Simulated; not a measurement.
Dissociation curve of H2Se, SMILES [SeH2]. The Se1–H3 bond (Se1 also carries H; H3 carries nothing else) is pulled apart rigidly from the PBE0/def2-TZVP optimised geometry.

- RHF/cc-pVDZ
- RMP2 = MP2 on RHF/cc-pVDZ, cores with 3d frozen
- UHF/cc-pVDZ
- UCCSD = unnamed code with CCSD on UHF/cc-pVDZ, cores with 3d frozen
- UCCSD(T) = CCSD(T) on UHF/cc-pVDZ, cores with 3d frozen
- CASSCF(8,6)/cc-pVDZ
- MRCISD+Q = FIC MRCISD+Q on CASSCF(8,6)/cc-pVDZ, cores with 3d frozen
- NEVPT2 = SC NEVPT2 on CASSCF(8,6)/cc-pVDZ, cores with 3d frozen
- NEVPT4(SD) = FIC NEVPT4(SD) on CASSCF(8,6)/cc-pVDZ, cores with 3d frozen
- RKS-PBE = restricted PBE/cc-pVDZ
- UKS-PBE = unrestricted PBE/cc-pVDZ
- RKS-PBE0 = restricted PBE0/cc-pVDZ
- UKS-PBE0 = unrestricted PBE0/cc-pVDZ
- FCI = unnamed code with full CI/cc-pVDZ, cores with 3d frozen

All curves are set to zero at 1.47 Å and compared with full CI in the same basis at 1.47, 1.52, 1.58, 1.61, 1.70, 1.86, 1.95, 2.18, 2.45, 2.68, 2.88, 3.27, 3.63, 3.93, 4.44, 5.13 Å.

**Question.** Order the methods by the spread of their error (largest minus smallest) over these points.

**Answer.** MRCISD+Q has the smallest spread and RHF the largest. In order (eV): MRCISD+Q 0.0096, NEVPT4(SD) 0.0145, NEVPT2 0.0616, UCCSD(T) 0.1468, UCCSD 0.2195, UKS-PBE 0.2833, UKS-PBE0 0.3152, CASSCF(8,6) 0.3486, UHF 1.1795, RMP2 1.3744, RKS-PBE 1.7378, RKS-PBE0 2.5239, RHF 4.4509.

Errors against full CI at some of the points (eV):

```tsv
method	1.86 Å	2.18 Å	2.88 Å	3.63 Å	5.13 Å
MRCISD+Q	0.000	-0.002	-0.007	-0.009	-0.009
NEVPT4(SD)	-0.005	-0.008	-0.012	-0.014	-0.014
NEVPT2	-0.032	-0.047	-0.057	-0.059	-0.062
UCCSD(T)	0.005	0.046	0.131	0.020	-0.006
UCCSD	0.026	0.117	0.132	-0.008	-0.034
UKS-PBE	-0.091	-0.047	0.190	0.157	0.160
UKS-PBE0	0.039	0.195	0.219	0.126	0.115
CASSCF(8,6)	-0.126	-0.219	-0.322	-0.344	-0.349
UHF	0.210	0.113	-0.661	-0.880	-0.912
RMP2	0.119	0.317	0.993	1.374	0.204
RKS-PBE	-0.091	-0.047	0.500	1.157	1.645
RKS-PBE0	0.039	0.195	0.971	1.824	2.524
RHF	0.210	0.541	1.755	3.093	4.451
```

The restricted form behind RHF, RMP2, RKS-PBE, RKS-PBE0 keeps the bonding electrons paired and can't separate into open-shell fragments. The unrestricted determinant behind UHF, UCCSD, UCCSD(T) is spin-contaminated at 1.95 to 5.13 Å (<S²> up to 1.0, against 0.00 for a pure singlet). The unrestricted determinant behind UKS-PBE is spin-contaminated at 2.68 to 5.13 Å (<S²> up to 1.0, against 0.00 for a pure singlet). The unrestricted determinant behind UKS-PBE0 is spin-contaminated at 2.45 to 5.13 Å (<S²> up to 1.0, against 0.00 for a pure singlet).
